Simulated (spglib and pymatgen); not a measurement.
```yaml
crystal:
  lattice:
    - [1.69848, 0.98061, 5.47483]
    - [-1.69848, 0.98061, 5.47483]
    - [0.00000, -1.96123, 5.47483]
  atoms:
    - { symbol: Na, position: [0.00000, 0.00000, 0.00000] }
    - { symbol: Dy, position: [0.50000, 0.50000, 0.50000] }
    - { symbol: O, position: [0.23808, 0.23808, 0.23808] }
    - { symbol: O, position: [0.76192, 0.76192, 0.76192] }
```

**Question.** Write the same structure as an XYZ file.

**Answer.** 
```xyz
4
Lattice="1.6985 0.9806 5.4748 -1.6985 0.9806 5.4748 0.0000 -1.9612 5.4748" Properties=species:S:1:pos:R:3 pbc="T T T"
Na     1.6985     0.9806     5.4748
Dy     0.0000     0.0000     8.2122
O      0.0000     0.0000     3.9103
O      0.0000     0.0000    12.5141
```

Coordinates from mp-1101653 of the Materials Project (computed, not measured). (spglib and pymatgen; tolerance 0.01 Å.)
